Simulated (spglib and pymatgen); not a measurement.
Space group P6₃/mcm (No. 193); a = b = 5.7960 Å, c = 14.5606 Å, α = β = 90.00°, γ = 120.00°

```csv
atom,site,symmetry,x,y,z
Ta,4c,-6..,0.3333,0.6667,0.2500
Ta,2a,-62m,0.0000,0.0000,0.2500
Sn,2b,-3.m,0.0000,0.0000,0.0000
S,12k,..m,0.3356,0.3356,0.6434
```

Question: Compute the powder pattern for Cu Kα radiation (λ = 1.54184 Å).

Answer: Simulated powder pattern, Cu Kα, λ = 1.54184 Å (kinematic, ideal powder, no thermal factors, no anomalous dispersion; the 30 strongest lines at most, above 1 %, up to 2θ = 90°):

| 2θ (°) | d (Å) | I/Imax (%) | hkl |
|---|---|---|---|
| 12.16 | 7.280 | 100 | (0002) |
| 17.67 | 5.019 | 8.5 | (1 0 -1 0) |
| 21.50 | 4.132 | 11 | (1 0 -1 2) |
| 24.45 | 3.640 | 21 | (0004) |
| 30.33 | 2.947 | 4.8 | (1 0 -1 4) |
| 30.86 | 2.898 | 49 | (1 1 -2 0) |
| 31.48 | 2.842 | 5.6 | (1 1 -2 1) |
| 33.28 | 2.693 | 42 | (1 1 -2 2) |
| 37.04 | 2.427 | 2.9 | (0006) |
| 37.92 | 2.373 | 2.5 | (2 0 -2 2) |
| 39.76 | 2.267 | 90 | (1 1 -2 4) |
| 44.09 | 2.054 | 3.0 | (1 1 -2 5) |
| 48.96 | 1.861 | 21 | (1 1 -2 6) |
| 50.12 | 1.820 | 8.3 | (0008) |
| 54.87 | 1.673 | 23 | (3 0 -3 0) |
| 56.43 | 1.631 | 13 | (3 0 -3 2) |
| 60.02 | 1.541 | 18 | (1 1 -2 8) |
| 60.94 | 1.520 | 12 | (3 0 -3 4) |
| 63.94 | 1.456 | 2.4 | (0 0 0 10) |
| 64.29 | 1.449 | 6.6 | (2 2 -4 0) |
| 65.70 | 1.421 | 6.4 | (2 2 -4 2) |
| 68.06 | 1.377 | 3.5 | (3 0 -3 6) |
| 69.87 | 1.346 | 17 | (2 2 -4 4) |
| 72.67 | 1.301 | 3.5 | (1 1 -2 10) |
| 76.58 | 1.244 | 5.9 | (2 2 -4 6) |
| 77.49 | 1.232 | 14 | (3 0 -3 8) |
| 85.70 | 1.134 | 6.9 | (2 2 -4 8) |
| 87.07 | 1.119 | 8.4 | (1 1 -2 12) |
| 89.15 | 1.098 | 6.3 | (3 0 -3 10) |
| 89.47 | 1.095 | 5.7 | (4 1 -5 0) |

Structure: Materials Project mp-9132, relaxed with DFT. Worked out with spglib and pymatgen to 0.01 Å.
